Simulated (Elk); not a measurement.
Input and output of a self-consistent single point for RbCl (I4mm, 2 atoms in the cell) (Elk).

Level of theory: PBE, all-electron FP-LAPW, Elk's shipped species files, APW+lo basis with extra local orbitals (Elk 10.2.4).

The change in words: lattice scaled by 0.98; nxoapwlo: 1 → default; nxlo: default → 1. Reference geometry:
```
CELL_PARAMETERS angstrom
      0.00000     3.27355     3.27355
      3.27355     0.00000     3.27355
      3.27355     3.27355     0.00000
ATOMIC_POSITIONS crystal
  Rb 0.00764 0.00764 0.99236
  Cl 0.50000 0.50000 0.50000
```

Reference input (self-consistent single point, DFT, PBE, all-electron FP-LAPW, Elk's shipped species files, LAPW+lo basis): xctype = 20; rgkmax = 7.5; stype = 3; swidth = 0.000367493 Ha; ngridk = 3 3 3; gmaxvr = 16 1/bohr; nxoapwlo = 1. This run's input differs from it in these lines:

```diff
@@ -12,3 +12,3 @@
 
-nxoapwlo
+nxlo
   1
@@ -25,5 +25,5 @@
 avec
-    0.0000000000    3.2735500000    3.2735500000
-    3.2735500000    0.0000000000    3.2735500000
-    3.2735500000    3.2735500000    0.0000000000
+    0.0000000000    3.2080790000    3.2080790000
+    3.2080790000    0.0000000000    3.2080790000
+    3.2080790000    3.2080790000    0.0000000000
```

Output, abridged:

```
│ Self-consistent loop started │
│ Loop number : 1 │
 total energy                :     -3448.85673931
│ Loop number : 2 │
 total energy                :     -3448.81032145
RMS change in Kohn-Sham potential (target) :   0.3230830578     (  0.1000000000E-05)
Absolute change in total energy (target)   :   0.4641786598E-01 (  0.1000000000E-03)
│ Loop number : 3 │
 total energy                :     -3447.99819490
RMS change in Kohn-Sham potential (target) :   0.2746984686     (  0.1000000000E-05)
Absolute change in total energy (target)   :   0.8237310075     (  0.1000000000E-03)
│ Loop number : 4 │
   [... lines left out ...]
Absolute change in total energy (target)   :   0.6505102824E-03 (  0.1000000000E-03)
│ Loop number : 13 │
 total energy                :     -3443.23495360
RMS change in Kohn-Sham potential (target) :   0.5006365206E-06 (  0.1000000000E-05)
Absolute change in total energy (target)   :   0.1721978142E-03 (  0.1000000000E-03)
│ Loop number : 14 │
 total energy                :     -3443.23493013
RMS change in Kohn-Sham potential (target) :   0.1219425975E-06 (  0.1000000000E-05)
Absolute change in total energy (target)   :   0.6652408001E-04 (  0.1000000000E-03)
Convergence targets achieved

│ Loop number : 15 │

Energies :
 Fermi                       :     0.624822515751E-02
 total energy                :     -3443.23492467

Density of states at Fermi energy :   0.2720794896E-06
 (states/Hartree/unit cell)

Estimated indirect band gap :   0.1929467768
 from k-point      1 to k-point      1
Estimated direct band gap   :   0.1929467768
 at k-point      1

Charges :
 core                        :    38.00000000
 valence                     :    16.00000000
 interstitial                :    2.884896828
 muffin-tins (core leakage)
  species :    1 (Rb)
   atom    1                 :    35.42209041     (  0.9358350882E-04)
  species :    2 (Cl)
   atom    1                 :    15.69301276     (  0.1535724788E-04)
 total in muffin-tins        :    51.11510317
 total calculated charge     :    54.00143101
 total charge                :    54.00000000
 error                       :   0.1431008888E-02

│ Self-consistent loop stopped │
```

The run converged in 15 iterations. The count includes the last loop, which Elk runs after its targets are met. Against the reference run the free energy goes up by 13.5 meV/atom and the gap on the mesh goes from 5.018 to 5.250 eV.

The starting cell has typed, rounded lattice constants, without a prior relaxation at this level. Its lattice was rescaled by up to half a per cent. One atom was moved a little off its site on purpose. For this run, on top of that: lattice scaled by 0.98. Values depend on the basis (sphere radii, cutoffs, local orbitals), which need not be converged.
